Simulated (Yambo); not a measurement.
Yambo run on KTlO$_{2}$ (space group R-3m, No. 166). The wavefunctions are norm-conserving PBE (stringent potentials; Quantum ESPRESSO, 92 Ry, no spin-orbit coupling) ones on a 4×4×4 mesh (21 occupied bands); a = 6.373 Å, b = 6.373 Å, c = 6.373 Å, α = 31.39°, β = 31.39°, γ = 31.39°.

Yambo input:

```
rim_cut
HF_and_locXC
RandQpts= 1000000
RandGvec= 1 Ry
EXXRLvcs= 92 Ry
VXCRLvcs= 368 Ry
% QPkrange
 1 | 1 | 21 | 22 |
 3 | 3 | 21 | 22 |
 7 | 7 | 21 | 22 |
 13 | 13 | 21 | 22 |
%
```

k points by index: 1 = Γ, 3 = L, 7 = F, 13 = Z.

The o-*.hf file then holds:

```
#    K-point    Band    Eo [eV]    Ehf [eV]    Vxc [eV]    Vnlxc [eV]
#
    1    21    -0.124651    -4.623628    -20.25153    -24.75051
    1    22    1.025225    3.350956    -15.22373    -12.89800
    3    21    -0.019169    -4.523575    -20.38046    -24.88487
    3    22    3.800354    7.999520    -18.42755    -14.22839
    7    21    -0.175483    -4.704425    -20.07606    -24.60500
    7    22    3.580305    7.748111    -17.65738    -13.48957
    13    21    0.000000    -4.480348    -20.52252    -25.00286
    13    22    2.030384    4.510891    -17.87602    -15.39551
```
Exchange alone, without screening.

Geometry relaxed with PBEsol.

The structure is a Materials Project entry; no match was found in the copy of COD used, and its stability was not checked.
